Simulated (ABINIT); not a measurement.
ABINIT 10.0.3, DFT, PBE, plane waves, JTH v2.0 PBE PAW: SiOs, atoms displaced (from the phase in space group 221, mp-10015), 2 atoms. Basis and mesh were picked for this test and aren't claimed converged.

| Quantity | Value |
|---|---|
| cell | 2.94, 2.94, 2.94 Å; 90, 90, 90° |
| distance to the nearest atom | 2.47 to 2.47 Å |
| task | scf |
| ecut | 15 Ha |
| pawecutdg | 30 Ha |
| nband | 8 |
| k mesh (ngkpt) | 6×6×6 |
| shiftk | 0×0×0 |
| nstep | 100 |
| tolvrs | 1e-09 |
| occopt | 7 |
| tsmear | 0.002 Ha |
| diemac | 12 |
| prtwf | 0 |
| prtden | 0 |
| iscf | 17 (default) |
| npulayit | 7 (default) |
| diemix | 0.7 (default) |
| dielng | 1.07748 (default) |
| kptopt | 1 (default) |
| k-points after symmetry | 112 |
| bands | 8 |
| symmetry operations | 1 |

Settings of this run: paral_kgb = 1, np_spkpt = 2, npband = 1, npfft = 1, bandpp = 8, wfoptalg = 114, rmm_diis = 0, nbdbuf = 0, nline = 1, nnsclo = 0, istwfk = set by the k-point; 2 ranks.

```
iteration  deltaE (Ha)     residm      nres2
---------  -----------  ---------  ---------
1           -1.930E+01  5.538E-02  2.470E+01
2           -5.507E-01  1.823E-02  1.318E+01
3            7.287E-02  9.539E-03  2.289E+00
4            7.083E-03  4.839E-03  1.032E-01
5           -2.780E-03  2.889E-03  5.848E-02
6           -9.796E-04  2.112E-03  1.299E-03
7           -5.347E-04  1.895E-03  4.598E-03
8           -2.394E-04  1.552E-03  4.646E-05
9           -1.343E-04  1.607E-03  2.408E-04
10          -7.671E-05  1.823E-03  3.822E-05
11          -4.924E-05  1.515E-03  7.304E-05
12          -3.308E-05  1.878E-03  4.953E-05
13          -2.462E-05  1.487E-03  1.249E-04
14          -1.942E-05  1.362E-03  1.851E-04
…                    …          …          …
51          -6.490E-07  6.808E-05  5.941E-07
52          -6.950E-07  1.009E-04  6.020E-08
53          -6.075E-07  6.726E-05  7.957E-07
54          -5.653E-07  8.126E-05  5.862E-08
55          -5.294E-07  9.637E-05  7.961E-07
56          -4.759E-07  5.450E-05  9.077E-08
57          -4.487E-07  8.371E-05  6.908E-07
58          -4.262E-07  1.002E-04  1.244E-07
…                    …          …          …
93          -4.510E-08  2.653E-05  6.457E-07
94          -4.162E-08  2.923E-05  4.011E-07
95          -3.901E-08  2.392E-05  6.227E-07
96          -3.778E-08  2.803E-05  4.509E-07
97          -3.516E-08  2.476E-05  6.557E-07
98          -3.252E-08  3.092E-05  4.659E-07
99          -3.368E-08  2.452E-05  5.209E-07
100         -3.134E-08  2.490E-05  2.254E-07
```

It was not converged within nstep = 100 iterations.

Problem. What should be changed so that self-consistency is reached?

Solution. Several could match; the one computed here: nline = 6 (8 SCF iterations) or nline = 4 (default) (9 SCF iterations) or nline = 3 (9 SCF iterations), all else kept. The other changes of this size gave: nline = 2 (30). Counts are of single runs.
